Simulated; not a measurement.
# 1T-HgClI monolayer in a perpendicular field, part 2 of 4

Wanted: the out-of-plane response of the 1T-HgClI monolayer. A positive field points along +c.

Plane-wave DFT, PBE-D3(BJ), built-in PAW (the session's first sound run).

So far. Step 2 (Relaxing the slab): The lattice constant a goes from 3.451 to 4.135 Å.

### Step 3. Single point, field 0

A sawtooth potential applies the field, turning back in the middle of the vacuum. With the dipole correction the typed value is the field outside the slab. The induced dipole is small, so the SCF threshold is tight.

The cell differs from the one that the last finished run ended in (c 36.806 → 21.203 Å).

Input file input.yaml:

```yaml
crystal:
  lattice:
    - [4.1346503928, 0.0, 0.0]
    - [-2.0673251964, 3.5807122759, 0.0]
    - [0.0, 0.0, 21.2029045051]
  atoms:
    - { symbol: I, position: [0.6666666667, 0.3333333333, 0.4244701474] }
    - { symbol: Hg, position: [0.0, 0.0, 0.5095870812] }
    - { symbol: Cl, position: [0.3333333333, 0.6666666667, 0.5755298526] }
kpoints:
  mp_grid: { grid: [18, 18, 1] }
  band_path:
    path: [[0, 0, 0], [0.5, 0, 0], [0.33333333, 0.33333333, 0], [0, 0, 0]]
    npoints: 16
hamiltonian:
  xc: pbe
  dispersion: d3bj
scf:
  occupations: { method: fermi_dirac, width: 0.02585 }
  convergence: { dr2_threshold: 1.0e-10 }
efield:
  axis: 3
  dipole_correction: true
  ramp_position: 0.97
  ramp_width: 0.06
  amplitude: 0
output:
  dos: { projected: true, e_range: [-6, 5] }
  bader: true
  write_potential: true
  write_density: true
  volumetric_format: npy
  elf: true
```

On the command line:

```bash
dft run input.yaml --threads 4 --pin off --max-ram 6144MiB --backend cpu --events-out ev --progress --plain --runs-dir out
```

Numbers of over 12 decimals in the logs are rounded to 6 here.

Output:

```text
[...]
Crystal: 3 atoms, lattice volume = 313.909 Å³
Basis set: ecut = 420 eV, 6023 PW (Γ)
Bands: 27, of which v1, the nominal top of the filled ones, is band 22 counted from 1 (21 counted from 0)
Symmetry: 6 space group operations
[...]
k-points: 37 of 324 (time reversal used)
[...]
SCF iter   1: F=—  HF=-22407.609117 eV  |F-HF|=—  |Δ(HF+E_count)|=         —  Δρ=1.39e-3  dr2=5.76e-2  ethr=1.77e-3  p=-0.107 e·Å  D=-6.16e-2 V/Å  ΔV_dip=1.31 eV  dr2_dipole=1.62e-2  V_vac-E_F(+/−)=6.31/5.00 eV  ⟨swp⟩=13.7  Hψ=6573  notcnv=0
efield: sawtooth ramp at fractional position 0.9700 (set: `efield.ramp_position`, or a place that a band, a saddle search or an elastic batch's reference lends), width 0.0600; the density the first Hamiltonian is built on has a dipole p = -0.107 e·Å; the dipole correction subtracts the counter field D = -6.16e-2 V/Å, which shifts the + side's vacuum level by +1.31 eV against the − side's; the planar-averaged density in the ramp window peaks in size at 9.1e-6 e/Å³
[...]
SCF iter   2: F=—  HF=-22407.609563 eV  |F-HF|=—  |Δ(HF+E_count)|=   4.46e-4  Δρ=1.59e-3  dr2=5.15e-2  ethr=1.31e-4  p=-0.043 e·Å  D=-2.48e-2 V/Å  ΔV_dip=0.52 eV  dr2_dipole=1.12e-2  V_vac-E_F(+/−)=5.81/5.29 eV  ⟨swp⟩=4.1  Hψ=2087  notcnv=0  defer=37
[...]
SCF iter  10: F=-22407.601257 eV  HF=-22407.601257 eV  |F-HF|=2.91e-11  |Δ(HF+E_count)|=  1.06e-10  Δρ=7.62e-8  dr2=1.76e-11  ethr=1.00e-12  p=-0.065 e·Å  D=-3.76e-2 V/Å  ΔV_dip=0.80 eV  dr2_dipole=2.23e-13  V_vac-E_F(+/−)=5.93/5.13 eV  ⟨swp⟩=11.3  Hψ=3424  notcnv=0
SCF 1 converged in 10 iterations: F = -22407.601257 eV  dr2 = 1.76e-11
[...]
NSCF: frozen V_eff on 49 k-points
efield: sawtooth ramp at fractional position 0.9700 (kept from the solve that this one continues, or follows in the run), width 0.0600; the density the first Hamiltonian is built on has a dipole p = -0.065 e·Å; the dipole correction subtracts the counter field D = -3.76e-2 V/Å, which shifts the + side's vacuum level by +0.80 eV against the − side's; the planar-averaged density in the ramp window peaks in size at 8.1e-6 e/Å³
[...]
SCF converged after 10 iterations
Free energy (F): -22407.601257 eV
[...]
Internal energy: -22407.601257 eV  (E = F + TS)
E sigma→0 (E₀):  -22407.601257 eV
Fermi energy:    -1.846652 eV
Dipole field:    D = -0.037592 V/Å  (p = -0.065214 e·Å, saw-weighted, corrected)
Work function:   Φ+ = 5.9299 eV   Φ− = 5.1328 eV
Levels:          The Fermi level and band energies are counted from a zero that moves with the ramp; work functions are not
[...]
--- Band table (eV; the first three rows and the last of 37) ---
  k-point 0: bands = [... 18 lower, -4.2430, -4.1841, -2.6423, -2.6423, -1.0524, 2.0153, 2.9565, 3.7086, ... 1 higher]
  k-point 1: bands = [... 18 lower, -4.2574, -4.1686, -2.7722, -2.6621, -0.9752, 2.1394, 2.9675, 3.7251, ... 1 higher]
  k-point 2: bands = [... 18 lower, -4.3008, -4.1283, -3.0917, -2.7159, -0.7997, 2.4312, 2.9760, 3.7134, ... 1 higher]
  k-point 36: bands = [... 18 lower, -5.2252, -5.1224, -3.8286, -3.3155, -0.5664, 3.3936, 4.0568, 4.7605, ... 1 higher]
--- Bader charges: 3 sites ---
  site symbol  charge [e]  shift [e]
     0      I     -0.2060     0.0000
     1     Hg      0.6615     0.0000
     2     Cl     -0.4555     0.0000
  estimated error of the sums over rays = 4.0e-4 e
```

It took 9.6 s on 4 threads of Intel Xeon 6975P-C (Granite Rapids), shared host; peak memory 0.91 GiB.

Reading the cycles: dr2 is the Hartree energy of the density residual (eV), the measure of convergence; HF is the Harris–Foulkes estimate of the energy, which meets the free energy F at convergence.

This step gave:

```
gap on the k-mesh                  : 1.590 eV
dipole along the normal            : -0.06521 e·Å
gap along the path                 : 1.590 eV
smallest direct gap along the path : 1.590 eV
step between the vacuum levels     : 0.7971 eV
ionisation energy, upper face      : 6.725 eV
electron affinity, upper face      : 5.136 eV
ionisation energy, lower face      : 5.928 eV
gap, the smaller of path and mesh  : 1.590 eV
```

Running mean over a fixed 2.5 Å (it still follows the layers) of the planar mean; the ramp of the sawtooth is left out. Electron's electrostatic potential energy less the Fermi level against z:

z (Å), electron's electrostatic potential energy less the Fermi level (eV) and a bar from the least value:
```
      3.0       5.13 ############################
      3.5       5.13 ############################
      4.0       5.13 ############################
      4.5       5.13 ############################
      5.0       5.13 ############################
      5.5       5.12 ############################
      6.0       5.09 ############################
      6.5       4.95 ###########################
      7.0       4.35 #########################
      7.5       3.12 ######################
      8.0       1.86 ##################
      8.5       0.45 ##############
      9.0      -0.93 ##########
      9.5      -2.46 #####
     10.0      -3.46 ##
     10.5      -3.96 #
     11.0      -4.25 
     11.5      -4.07 #
     12.0      -2.28 ######
     12.5       0.01 #############
     13.0       1.92 ##################
     13.5       3.80 ########################
     14.0       5.31 ############################
     14.5       5.81 ##############################
     15.0       5.91 ##############################
     15.5       5.93 ##############################
     16.0       5.93 ##############################
     16.5       5.93 ##############################
     17.0       5.93 ##############################
     17.5       5.93 ##############################
     18.0       5.93 ##############################
```

The density of states has structure finer than the step of the table below, so its rows give means over 0.2 eV, whole bins alone (the curve runs from -6 to 2.79 eV). Peaks (eV: height): -5.17: 9.81, -2.88: 8.83, -2.25: 6.41, -1.81: 8.24, -1.56: 6.52, -1.48: 15.1, 1.31: 7.64.

The density of states by energy, zero at the Fermi level of the run, which the smearing sets inside the gap; means over each step:

energy (eV), density of states (states/eV a cell) and a bar:
```
     -5.6        0.0 
     -5.4        0.7 ####
     -5.2        5.0 ###########################
     -5.0        2.4 #############
     -4.8        1.7 #########
     -4.6        0.3 ##
     -4.4        0.0 
     -4.2        0.0 
     -4.0        1.4 #######
     -3.8        2.0 ###########
     -3.6        2.5 #############
     -3.4        3.1 #################
     -3.2        3.4 ###################
     -3.0        4.6 #########################
     -2.8        5.4 #############################
     -2.6        3.4 ##################
     -2.4        2.4 #############
     -2.2        1.6 #########
     -2.0        0.7 ####
     -1.8        5.5 ##############################
     -1.6        4.3 #######################
     -1.4        4.6 #########################
     -1.2        3.2 #################
     -1.0        1.7 #########
     -0.8        0.6 ###
     -0.6        0.0 
     -0.4        0.0 
     -0.2        0.0 
      0.0        0.0 
      0.2        0.0 
      0.4        0.0 
      0.6        0.0 
      0.8        0.7 ####
      1.0        2.2 ############
      1.2        4.8 ##########################
      1.4        2.0 ###########
      1.6        0.0
```

Projected DOS per atom over height of the atomic layer and energy from the Fermi level. Layers: I Hg Cl from below.

Ten even steps from '_' (0.00 states/eV) to '@' (3.28 states/eV), each cell a mean:
```
______
______
______
::--..
..--..
______
______
______
______
==____
%%__::
##__--
..__::
::__##
==__@@
::__++
::__--
______
______
::==::
__::..
______
```
Columns: height of the atomic layer (Å) from 9 to 12.2 (not evenly spaced); rows upwards: energy from the Fermi level (eV) from -5.96 to 2.77.

The electronic bands at the labelled points (eV, zero at the Fermi level of the run, which the smearing sets inside the gap):

```csv
point,band 19,band 20,band 21,band 22,band 23,band 24,band 25,band 26
Γ,-2.40,-2.34,-0.80,-0.80,0.79,3.86,4.80,5.56
halfway,-2.67,-2.41,-1.88,-1.06,1.30,4.35,5.32,6.02
M,-3.03,-2.90,-1.56,-1.21,0.80,4.39,5.86,6.36
halfway,-3.29,-2.92,-1.71,-1.49,1.10,5.06,5.82,6.28
K,-3.38,-3.28,-1.98,-1.47,1.28,5.24,5.90,6.61
halfway,-3.06,-2.39,-1.79,-1.36,1.38,4.83,5.26,6.15
Γ,-2.40,-2.34,-0.80,-0.80,0.79,3.86,4.80,5.56
```

Valence density in the ca plane at fractional y = 0.000, with atoms of Hg within 0.2 Å of it. It is the smooth field of the valence electrons, not physical close to the nuclei.

Ten steps, logarithmic in the rise over the least value, from '0' (0 e/Å³) to '9' (14 e/Å³), each cell a mean:
```
00000000000000000000024799741000000000000000
00000000000000000000113577531000000000000000
00000000000000000001112233211000000000000000
00000000000000000112211111111100000000000000
00000000000000000122221100111110000000000000
00000000000000000122221100112110000000000000
00000000000000000112221111111110000000000000
00000000000000000011111222211100000000000000
00000000000000000001112455421000000000000000
00000000000000000000014788741000000000000000
00000000000000000000025899852000000000000000
```
Columns run along c (16.0 Å, from fractional 0.09 to 0.84 of the cell), rows up along a (4.1 Å). Atoms in or near the plane, at fractional coordinates: Hg at (0.51, 0.00).

Electrostatic potential energy in the ca plane at fractional y = 0.000, with atoms of Hg within 0.2 Å of it. With pseudopotentials it is smooth inside the atoms' cores, unlike the true potential.

Ten even steps from '0' (-35 eV) to '9' (4 eV), each cell a mean:
```
99999999999999999999984000048999999999999999
99999999999999999999986200268999999999999999
99999999999999999999988755789999999999999999
99999999999999999988888888899999999999999999
99999999999999999987788999999999999999999999
99999999999999999987788999999999999999999999
99999999999999999988888999999999999999999999
99999999999999999998888877889999999999999999
99999999999999999999987522578999999999999999
99999999999999999999985000058999999999999999
99999999999999999999983000037999999999999999
```
Columns run along c (16.0 Å, from fractional 0.09 to 0.84 of the cell; values clipped at the 3rd and 97th percentile), rows up along a (4.1 Å). Atoms in or near the plane, at fractional coordinates: Hg at (0.51, 0.00).

ELF in the ca plane at fractional y = 0.000, with atoms of Hg within 0.2 Å of it. It is the smooth field of the valence electrons, not physical close to the nuclei.

Ten even steps from '0' (0.00) to '9' (0.76), each cell a mean:
```
00000000000000000000124677642100000000000000
00000000000000000111223566531000000000000000
00000000000000012456532333222221000000000000
00000000000000135789864221135654200000000000
00000000000000247999986211268876310000000000
00000000000000257999996200368886310000000000
00000000000000146899985211246775310000000000
00000000000000024677753222223432100000000000
00000000000000001233322455421110000000000000
00000000000000000001124677642000000000000000
00000000000000000000124688652100000000000000
```
Columns run along c (16.0 Å, from fractional 0.09 to 0.84 of the cell), rows up along a (4.1 Å). Atoms in or near the plane, at fractional coordinates: Hg at (0.51, 0.00).

The gap is 1.59 eV, with the valence edge 6.73 eV and the conduction edge 5.14 eV under the upper vacuum level. Spin-orbit coupling, left out in this run, matters for the bands of elements this heavy.

### Step 4. Single point, field 0.03 V/Å

input.yaml: that of step 3 with these lines changed.

```diff
@@ -25,6 +25,4 @@
   ramp_width: 0.06
-  amplitude: 0
+  amplitude: 0.03
 output:
-  dos: { projected: true, e_range: [-6, 5] }
-  bader: true
   write_potential: true
@@ -32,2 +30 @@
   volumetric_format: npy
-  elf: true
```

Output:

```text
[...]
Crystal: 3 atoms, lattice volume = 313.909 Å³
Basis set: ecut = 420 eV, 6023 PW (Γ)
Bands: 27, of which v1, the nominal top of the filled ones, is band 22 counted from 1 (21 counted from 0)
Symmetry: 6 space group operations
[...]
k-points: 37 of 324 (time reversal used)
[...]
k-point 0: bands = [... 18 lower, -4.2436, -4.1877, -2.6519, -2.6519, -1.0587, 2.0073, 2.8736, 3.7529, ... 1 higher]
  k-point 1: bands = [... 18 lower, -4.2580, -4.1720, -2.7817, -2.6717, -0.9814, 2.1312, 2.8878, 3.7792, ... 1 higher]
  k-point 2: bands = [... 18 lower, -4.3015, -4.1318, -3.1012, -2.7254, -0.8057, 2.4229, 2.9084, 3.7137, ... 1 higher]
  k-point 36: bands = [... 18 lower, -5.2288, -5.1278, -3.8337, -3.3240, -0.5725, 3.3834, 4.0474, 4.7518, ... 1 higher]
[key lines of the parts left out:]
SCF converged after 11 iterations
Free energy (F): -22407.599479 eV
Fermi energy:    -1.854528 eV
Dipole field:    D = -0.030714 V/Å  (p = -0.053282 e·Å, saw-weighted, corrected)
```

Run time: 7.2 s. Hardware: 4 threads; peak memory 0.89 GiB; 27 s of CPU time.

The dipole is -0.0533 e·Å, 0.0119 e·Å from its value without field, and the gap 1.593 eV.

### Step 5. Atoms held, field -0.03 V/Å

input.yaml: that of step 4 with these lines changed.

```diff
@@ -25,3 +25,3 @@
   ramp_width: 0.06
-  amplitude: 0.03
+  amplitude: -0.03
 output:
```

Output:

```text
[...]
Crystal: 3 atoms, lattice volume = 313.909 Å³
Basis set: ecut = 420 eV, 6023 PW (Γ)
Bands: 27, of which v1, the nominal top of the filled ones, is band 22 counted from 1 (21 counted from 0)
Symmetry: 6 space group operations
[...]
k-points: 37 of 324 (time reversal used)
[...]
k-point 0: bands = [... 18 lower, -4.2424, -4.1806, -2.6327, -2.6327, -1.0462, 2.0228, 3.0368, 3.6419, ... 1 higher]
  k-point 1: bands = [... 18 lower, -4.2569, -4.1653, -2.7626, -2.6526, -0.9691, 2.1469, 3.0446, 3.6586, ... 1 higher]
  k-point 2: bands = [... 18 lower, -4.3001, -4.1250, -3.0823, -2.7065, -0.7938, 2.4383, 3.0406, 3.6878, ... 1 higher]
  k-point 36: bands = [... 18 lower, -5.2217, -5.1171, -3.8234, -3.3071, -0.5604, 3.4037, 4.0660, 4.7685, ... 1 higher]
[key lines of the parts left out:]
SCF converged after 11 iterations
Free energy (F): -22407.603392 eV
Fermi energy:    -1.838860 eV
Dipole field:    D = -0.044467 V/Å  (p = -0.077140 e·Å, saw-weighted, corrected)
```

The job ended after 7.5 s (4 threads; peak memory 0.88 GiB).

The dipole is -0.0771 e·Å, -0.0119 e·Å from its value without field, and the gap 1.586 eV.

### Step 6. Atoms held, field 0.15 V/Å

input.yaml: that of step 5 with these lines changed.

```diff
@@ -25,3 +25,3 @@
   ramp_width: 0.06
-  amplitude: -0.03
+  amplitude: 0.15
 output:
```

Output:

```text
[...]
Crystal: 3 atoms, lattice volume = 313.909 Å³
Basis set: ecut = 420 eV, 6023 PW (Γ)
Bands: 27, of which v1, the nominal top of the filled ones, is band 22 counted from 1 (21 counted from 0)
Symmetry: 6 space group operations
[...]
k-points: 37 of 324 (time reversal used)
[...]
k-point 0: bands = [... 18 lower, -4.2468, -4.2027, -2.6910, -2.6910, -1.0850, 1.9667, 2.5140, 3.4768, ... 1 higher]
  k-point 1: bands = [... 18 lower, -4.2614, -4.1859, -2.8207, -2.7107, -1.0073, 2.0864, 2.5423, 3.4847, ... 1 higher]
  k-point 2: bands = [... 18 lower, -4.3052, -4.1460, -3.1398, -2.7641, -0.8309, 2.3598, 2.6216, 3.4681, ... 1 higher]
  k-point 36: bands = [... 18 lower, -5.2446, -5.1499, -3.8548, -3.3585, -0.5977, 3.3403, 4.0071, 4.7084, ... 1 higher]
[key lines of the parts left out:]
SCF converged after 11 iterations
Free energy (F): -22407.595951 eV
Fermi energy:    -1.886790 eV
Dipole field:    D = -0.003181 V/Å  (p = -0.005517 e·Å, saw-weighted, corrected)
```

Wall time 7.3 s (4 threads); peak memory 0.88 GiB.

The dipole is -0.00552 e·Å, 0.0597 e·Å from its value without field, and the gap 1.606 eV.

### Step 7. Atoms held, field 0.25 V/Å

input.yaml: that of step 6 with these lines changed.

```diff
@@ -25,3 +25,3 @@
   ramp_width: 0.06
-  amplitude: 0.15
+  amplitude: 0.25
 output:
```

Output:

```text
[...]
Crystal: 3 atoms, lattice volume = 313.909 Å³
Basis set: ecut = 420 eV, 6023 PW (Γ)
Bands: 27, of which v1, the nominal top of the filled ones, is band 22 counted from 1 (21 counted from 0)
Symmetry: 6 space group operations
[...]
k-points: 37 of 324 (time reversal used)
[...]
k-point 0: bands = [... 18 lower, -4.2506, -4.2162, -2.7245, -2.7245, -1.1083, 1.8988, 2.1953, 3.1249, ... 1 higher]
  k-point 1: bands = [... 18 lower, -4.2652, -4.1981, -2.8540, -2.7441, -1.0303, 1.9938, 2.2545, 3.1358, ... 1 higher]
  k-point 2: bands = [... 18 lower, -4.3093, -4.1584, -3.1727, -2.7971, -0.8532, 2.1655, 2.4603, 3.1482, ... 1 higher]
  k-point 36: bands = [... 18 lower, -5.2593, -5.1691, -3.8727, -3.3878, -0.6196, 3.3019, 3.9698, 4.6598, ... 1 higher]
[key lines of the parts left out:]
SCF converged after 12 iterations
Free energy (F): -22407.597392 eV
Fermi energy:    -1.914635 eV
Dipole field:    D = 0.019800 V/Å  (p = 0.034349 e·Å, saw-weighted, corrected)
```

Wall time 7.5 s (4 threads); peak memory 0.88 GiB; 28 s of CPU time.

The dipole is 0.0343 e·Å, 0.0996 e·Å from its value without field, and the gap 1.616 eV.

### Step 8. Atoms held, field -0.25 V/Å

input.yaml: that of step 7 with these lines changed.

```diff
@@ -25,4 +25,6 @@
   ramp_width: 0.06
-  amplitude: 0.25
+  amplitude: -0.25
 output:
+  dos: { projected: true, e_range: [-6, 5] }
+  bader: true
   write_potential: true
@@ -30 +32,2 @@
   volumetric_format: npy
+  elf: true
```

Output:

```text
[...]
Crystal: 3 atoms, lattice volume = 313.909 Å³
Basis set: ecut = 420 eV, 6023 PW (Γ)
Bands: 27, of which v1, the nominal top of the filled ones, is band 22 counted from 1 (21 counted from 0)
Symmetry: 6 space group operations
[...]
k-points: 37 of 324 (time reversal used)
[...]
k-point 2: bands = [... 18 lower, -4.2980, -4.1018, -3.0150, -2.6393, -0.7536, 2.4634, 3.0770, 3.4500, ... 1 higher]
  k-point 36: bands = [... 18 lower, -5.1994, -5.0801, -3.7868, -3.2471, -0.5185, 3.4720, 4.1262, 4.8071, ... 1 higher]
--- Bader charges: 3 sites ---
  site symbol  charge [e]  shift [e]
     0      I     -0.1895     0.0000
     1     Hg      0.6581     0.0000
     2     Cl     -0.4685     0.0000
  estimated error of the sums over rays = 4.0e-4 e
[key lines of the parts left out:]
SCF converged after 11 iterations
Free energy (F): -22407.629977 eV
Fermi energy:    -1.784028 eV
Dipole field:    D = -0.094839 V/Å  (p = -0.164524 e·Å, saw-weighted, corrected)
```

Elapsed: 10 s, on 4 threads; peak memory 0.89 GiB; 39 s of CPU time.

The dipole is -0.165 e·Å, -0.0993 e·Å from its value without field, and the gap 1.560 eV.

(Continued in part 3 of 4.)

[Logs are printed without paths, hosts, clocks, repeated set-up lines and the standing remarks that a program may print on its own settings, such as how far it seeks lower states.]

[Hosts, paths, dates, database ids (printed as entryN), source tags and the programs' standing remarks are cut or masked in the printed files.]

[Maps of the electrostatic potential energy from the program leave out the sawtooth potential of an applied field or a dipole correction, so their vacuum need not be flat; planar profiles and work functions include it.]

[The density of states shown here was stored with 400 of the rows of the run's finer table, so its peaks can read low, often by over a quarter, or be missed, and its means over a window can be off by a tenth or more.]
